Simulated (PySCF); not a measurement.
Gas-phase reaction: 2 BF3 + 4 NH2 → 2 BF3.NH3 + N2H2

Energies from PySCF, thermal terms from the rigid-rotor harmonic-oscillator model, ideal gas at 1 bar. † marks an energy on the PBE0/def2-TZVP geometry and frequencies; other levels use their own. CCSD(T) freezes the core. 6-31G* has spherical d functions here. Open shells (unrestricted): NH2 (multiplicity 2); the rest are closed-shell singlets. Adducts (BF3.NH3) have no counterpoise correction, and HF, PBE, BLYP, B3LYP and PBE0 lack dispersion. BF3.NH3: computed as isolated molecules; such fragments, hydroxides, amides, oligomers or adducts are transient or little studied in the gas. CCSD(T) isn't extrapolated to the basis-set limit; its ΔH°(298 K) is -804.4 kJ in def2-SVP and -779.8 kJ in def2-TZVPP. The harmonic model lacks anharmonicity and excited electronic states, which grow with temperature; levels with a mode under 35 cm⁻¹ are left out. Internal rotation in BF3.NH3 is treated as a harmonic vibration of one conformer, which makes the entropy rough.

```
level                ΔE electronic, kJ  ΔH°(298 K), kJ  ΔS°(298 K), J/K  ΔG°(800 K), kJ
-------------------  -----------------  --------------  ---------------  --------------
BLYP/def2-TZVP†                   -793            -727             -468            -350
CCSD(T)/def2-TZVPP†               -845            -780             -468            -403
HF/6-31G*                         -523            -450             -471             -69
ωB97M-V/def2-TZVP†                -876            -810             -468            -433
ωB97X-V/def2-TZVP†                -870            -804             -468            -427
```
ΔH° is lowest at ωB97M-V/def2-TZVP† and highest at HF/6-31G*. No reference value is set beside these.
